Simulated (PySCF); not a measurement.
Gas-phase reaction: 2 CH3OCH3 + 2 C3H5 (allyl) → 2 C3H8O (1-propanol) + C4H6 (butadiene)

Energies from PySCF (xtb for GFN2), thermal terms from the rigid-rotor harmonic-oscillator model, ideal gas at 1 bar. 'Table' is the NASA 1993 thermochemical table (part measured, part estimated). † marks an energy on the PBE0/def2-TZVP geometry and frequencies; other levels use their own. Open shells (unrestricted): C3H5 (allyl) (multiplicity 2); the rest are closed-shell singlets. GFN2 has no spin-polarisation term. The table's entry may be an old estimate for C3H5 (allyl), C3H8O (1-propanol) (not checked at source). Warning, spin contamination: C3H5 (allyl) (HF/def2-TZVP†).

| level | ΔH°(298 K), kJ |
|---|---|
| table | -370.2 |
| BLYP/def2-TZVP† | (withheld) |
| GFN2-xTB | (withheld) |
| HF/def2-TZVP† | (withheld) |
| PBE/def2-TZVP† | -329.0 |
| LDA/def2-TZVP† | -404.7 |
| ωB97M-V/def2-TZVP† | -354.3 |

**Question.** Complete the blanks.

**Answer.** 
- BLYP/def2-TZVP†, ΔH°(298 K), kJ: -285.2
- GFN2-xTB, ΔH°(298 K), kJ: -375.6
- HF/def2-TZVP†, ΔH°(298 K), kJ: -185.6
